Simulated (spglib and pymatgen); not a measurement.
# Na$_{3}$CuO$_{2}$: one structure

The cell below is in an arbitrary setting: basis, origin, orientation and order of atoms are not standard.

```
Na3CuO2
1.0
    0.00000    -9.36361     0.00000
    9.36361     9.36361     0.00000
    0.00000     0.00000     4.53008
Cu Na O
4 12 8
Direct
  0.91019   0.59954   0.67765
  0.22331   0.25610   0.67765
  0.56675   0.09954   0.17765
  0.56675   0.75610   0.17765
  0.24108   0.58045   0.67765
  0.89242   0.27519   0.67765
  0.24108   0.94952   0.67765
  0.19768   0.08045   0.17765
  0.93582   0.77519   0.17765
  0.19768   0.40612   0.17765
  0.93582   0.44952   0.17765
  0.27247   0.78068   0.17765
  0.56675   0.57496   0.67765
  0.86103   0.07496   0.17765
  0.56675   0.28068   0.67765
  0.89242   0.90612   0.67765
  0.90331   0.46106   0.67765
  0.23019   0.12450   0.67765
  0.83683   0.89458   0.17765
  0.29667   0.62450   0.17765
  0.29667   0.96106   0.17765
  0.23019   0.39458   0.67765
  0.90331   0.73114   0.67765
  0.83683   0.23114   0.17765
```

**Question.** Determine the space group and list the independent atoms.

**Answer.** Tetragonal, point group 4/mmm, Pearson symbol tP24; the primitive cell holds 24 atoms. Sites, in one of the equivalent choices of origin:

Space group P4₂/mnm (No. 136); a = 9.364 Å, b = 9.364 Å, c = 4.530 Å, α = 90.00°, β = 90.00°, γ = 90.00°

| atom | site | symmetry | x | y | z |
|---|---|---|---|---|---|
| Na | 8i | m.. | 0.1526 | 0.5217 | 0.0000 |
| Na | 4g | m.2m | 0.3529 | 0.3529 | 0.5000 |
| Cu | 4f | m.2m | 0.1717 | 0.1717 | 0.0000 |
| O | 8i | m.. | 0.0332 | 0.3033 | 0.0000 |

The structure is the DFT-relaxed one (GGA, GGA+U or r2SCAN) of Materials Project entry mp-755401. Analysis: spglib and pymatgen, 0.01 Å.
